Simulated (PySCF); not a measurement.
C4H4BrF. Atoms are numbered in the order given.

```xyz
10

C     -1.5453    -1.2375     0.8840
C     -0.3694    -0.4581     0.3918
Br    -0.8475     1.2226    -0.4345
C      0.8947    -0.7889     0.4595
C      2.1649    -1.0970     0.5773
F      2.8394    -1.7987    -0.3463
H     -1.2123    -2.1788     1.3436
H     -2.1117    -0.6502     1.6241
H     -2.2297    -1.4629     0.0507
H      2.7939    -0.8210     1.4323
```
Charge 0, spin multiplicity 1.

Coordinates come from a r2SCAN-D4/def2-SVP optimisation. The structure was generated by enumeration, and PubChem lists no compound with its InChIKey, so it may never have been made.

The numbers are results of r2SCAN/def2-TZVP run with PySCF, not measurements.

Atomic charges (e):

```tsv
atom	Mulliken	meta-Löwdin
C1	-0.31	-0.34
C2	-0.10	0.02
Br3	-0.09	-0.05
C4	0.09	-0.10
C5	0.06	0.15
F6	-0.18	-0.25
H7	0.13	0.14
H8	0.13	0.14
H9	0.13	0.14
H10	0.13	0.14
```

Computed Mayer and Wiberg (Löwdin basis) orders of the bonds:
| bond | Mayer | Wiberg |
|---|---|---|
| C1–C2 | 0.96 | 1.29 |
| C2–Br3 | 1.17 | 1.48 |
| C2–C4 | 1.77 | 1.98 |
| C4–C5 | 1.80 | 2.04 |
| C5–F6 | 1.07 | 1.75 |
| C1–H7 | 0.97 | 0.88 |
| C1–H8 | 0.95 | 0.88 |
| C1–H9 | 0.95 | 0.88 |
| C5–H10 | 0.98 | 0.86 |
